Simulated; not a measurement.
Starting geometry of a relaxation: [Al(Me)3(NH3)]+ (intended: bonds 3 Al–C, 1 Al–N, 9 C–H, 3 H–N), torsions set: C2-Al1-C6-H7 = 0 deg, C2-Al1-C10-H11 = 120 deg.

```xyz
17

Al    -0.2335     0.1103     0.1942
C      0.0726     2.0756    -0.0970
H      0.9104     2.3361    -0.7549
H      0.2661     2.5968     0.8453
H     -0.8043     2.5674    -0.5285
C      0.4138    -0.7018     1.9145
H      0.8971     0.0314     2.5691
H      1.1293    -1.5269     1.8117
H     -0.4198    -1.1085     2.4959
C     -1.8019    -0.7494    -0.7216
H     -1.4831    -1.5512    -1.3945
H     -2.3487    -0.0398    -1.3497
H     -2.5532    -1.1998    -0.0621
N      1.2988    -0.6198    -1.0724
H      1.3975    -1.6251    -0.9632
H      2.1848    -0.1782    -0.8434
H      1.0747    -0.4176    -2.0427
```
Charge +1, spin multiplicity 2.

Question: Describe the outcome of relaxing it with PBE/def2-TZVP, unrestricted.

Answer: After 34 energy evaluations the energy has fallen by 0.78 eV and the intended bonds are there. The end point (Cs): minimum. The set torsions now read -55, 173°.

Final geometry:
Bonds (Å): Al1–C2 1.939, Al1–C6 2.077, Al1–C10 2.075, Al1–N14 2.047, C2–H3 1.102, C2–H4 1.102, C2–H5 1.101, C6–H7 1.105, C6–H8 1.092, C6–H9 1.095, C10–H11 1.093, C10–H12 1.105, C10–H13 1.095, N14–H15 1.027, N14–H16 1.028, N14–H17 1.029; angles (°): C2–Al1–C6 123.4, C2–Al1–C10 123.7, C2–Al1–N14 106.6, C6–Al1–C10 91.3, C6–Al1–N14 104.7, C10–Al1–N14 104.6, Al1–C2–H3 112.5, Al1–C2–H4 112.5, Al1–C2–H5 111.1, H3–C2–H4 106.8, H3–C2–H5 106.7, H4–C2–H5 106.7, Al1–C6–H7 96.0, Al1–C6–H8 114.0, Al1–C6–H9 106.4, H7–C6–H8 113.4, H7–C6–H9 112.7, H8–C6–H9 113.0, Al1–C10–H11 113.9, Al1–C10–H12 96.1, Al1–C10–H13 106.7, H11–C10–H12 113.3, H11–C10–H13 112.9, H12–C10–H13 112.6, Al1–N14–H15 114.9, Al1–N14–H16 111.6, Al1–N14–H17 111.5, H15–N14–H16 106.4, H15–N14–H17 106.4, H16–N14–H17 105.4.

At the end point <S²> = 0.75. Bonds are judged by distance (1.2 times the sum of covalent radii, 1.32 for bridging hydrogen, 1.5 where pieces are held stiffly; atoms across a flat four-ring of two O, N, S or halogen bridges, and doubly bridged s-block atoms, are not joined).
